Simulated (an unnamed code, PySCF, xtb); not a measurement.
Bonds broken one at a time in the series Al CH3-NH2. Isolated molecules, 0 K electronic values unless said otherwise. Strings in code marks are SMILES.

Quantity: homolytic bond dissociation enthalpy at 298 K (no spin–orbit term), in eV. Enthalpy corrections at 298 K come from GFN2-xTB frequencies (xtb).

Level 1: SVWN5/6-31G* // B3LYP-D3(BJ)/def2-TZVP (PySCF)
Level 2: frozen-core MP2/6-31G* // B3LYP-D3(BJ)/def2-TZVP (PySCF)
Level 3: HF/3-21G // B3LYP-D3(BJ)/def2-TZVP (PySCF)
Level 4: HF/cc-pVTZ // B3LYP-D3(BJ)/def2-TZVP (unnamed code)

```csv
species,level 2,level 3,level 4
"C–Al bond of `[CH3][Al]([NH2])[NH2]`, giving `[CH3]` and `[NH2][Al][NH2]`",3.46,2.73,2.47
"Al–N bond of `[CH3][Al]([NH2])[NH2]`, giving `[CH3][Al][NH2]` and `[NH2]`",4.47,3.73,3.36
"N–Al bond of `[NH2][Al]([NH2])[NH2]`, giving `[NH2]` and `[NH2][Al][NH2]`",4.41,3.70,3.32
```

Task: What does level 1 give for each?

Result: 
- C–Al bond of `[CH3][Al]([NH2])[NH2]`, giving `[CH3]` and `[NH2][Al][NH2]`: 4.12
- Al–N bond of `[CH3][Al]([NH2])[NH2]`, giving `[CH3][Al][NH2]` and `[NH2]`: 5.08
- N–Al bond of `[NH2][Al]([NH2])[NH2]`, giving `[NH2]` and `[NH2][Al][NH2]`: 5.02
